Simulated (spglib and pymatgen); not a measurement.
Space group I4₁/amd, origin choice 1 (No. 141); a = b = 5.745 Å, c = 11.951 Å, α = β = γ = 90.00°

```
atom  site  symmetry       x       y       z
----  ----  --------  ------  ------  ------
Na      4b      -4m2  0.0000  0.0000  0.5000
Pr      4a      -4m2  0.0000  0.0000  0.0000
S       8e      2mm.  0.0000  0.0000  0.2389
```

Problem. Describe the stacking of atomic layers parallel to (100) and the surface mesh of an ideal cut.

Solution. Surface mesh 5.745 Å × 11.951 Å, angle 90.0°, area 68.66 Å². The stacking repeats (up to a lateral shift) every 2.873 Å. Layers (atoms within 0.1 Å grouped), per mesh:

| layer | height (Å) | atoms | gap to next (Å) |
|---|---|---|---|
| 1 | 0.00 | Na2 Pr2 S4 | 2.87 |

The structure is the DFT-relaxed one (GGA, GGA+U or r2SCAN) of Materials Project entry mp-675199. Analysis: spglib and pymatgen, 0.01 Å.
